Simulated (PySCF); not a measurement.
Gas-phase reaction: 3 CH₄ + 2 C₃H₆ (propylene) ⇌ 3 C₃H₈

Energies from PySCF (xtb for GFN2), thermal terms from the rigid-rotor harmonic-oscillator model, ideal gas at 1 bar. The comparison is the NASA 1993 polynomial table, which mixes measured and estimated data. † marks an energy on the PBE0/def2-TZVP geometry and frequencies; other levels use their own. MP2 and CCSD(T) freeze the core. All species are closed-shell singlets. MP2 isn't extrapolated to the basis-set limit. CCSD(T) isn't extrapolated to the basis-set limit.

Levels: a) BLYP/def2-TZVP†; b) PBE0/def2-QZVP†; c) GFN2-xTB; d) MP2/def2-SVP†; e) CCSD(T)/def2-TZVPP†.

Q: Order the levels by the distance of their ΔH°(298 K) from the table for this reaction, closest first.

A: e (-5 kJ), b (-23 kJ), d (-41 kJ), a (+65 kJ), c (-82 kJ)

The table gives -130 kJ. The order holds for this reaction alone, and for the 1993 entries, some of which have been revised since.
